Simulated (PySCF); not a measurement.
Gas-phase reaction: Sn(CH₃)₄ + 6 H ⇌ SnH₂ + 4 CH₄

Method: PySCF energies plus ideal-gas RRHO corrections (1 bar). † marks an energy on the PBE0/def2-TZVP geometry and frequencies; other levels use their own. MP2 freezes the core. Open shells (unrestricted): H (multiplicity 2); the rest are closed-shell singlets. B3LYP is the form with VWN-RPA correlation. Sn: scalar-relativistic def2 core potential, no spin-orbit coupling. SnH₂: computed as isolated molecules; such fragments, hydroxides, amides, oligomers or adducts are transient or little studied in the gas. MP2 isn't extrapolated to the basis-set limit; its ΔH°(298 K) is -1231.8 kJ in def2-SVP and -1239.3 kJ in def2-TZVPP. The harmonic model lacks anharmonicity and excited electronic states, which grow with temperature; levels with a mode under 35 cm⁻¹ are left out. Internal rotation in Sn(CH₃)₄ is treated as a harmonic vibration of one conformer, which makes the entropy rough.

| level | ΔE electronic, kJ | ΔH°(298 K), kJ | ΔS°(298 K), J/K | ΔG°(1000 K), kJ |
|---|---|---|---|---|
| B3LYP/def2-TZVP† | -1520 | -1420 | -125 | -1239 |
| MP2/def2-SVP† | -1332 | -1232 | -125 | -1051 |
| PBE/def2-SVP | -1409 | -1313 | -129 | -1128 |
| PBE0/def2-SVP† | -1411 | -1311 | -125 | -1130 |
| ωB97M-V/def2-TZVP† | -1441 | -1340 | -125 | -1160 |
ΔH° is lowest at B3LYP/def2-TZVP† and highest at MP2/def2-SVP†. No reference value is set beside these.
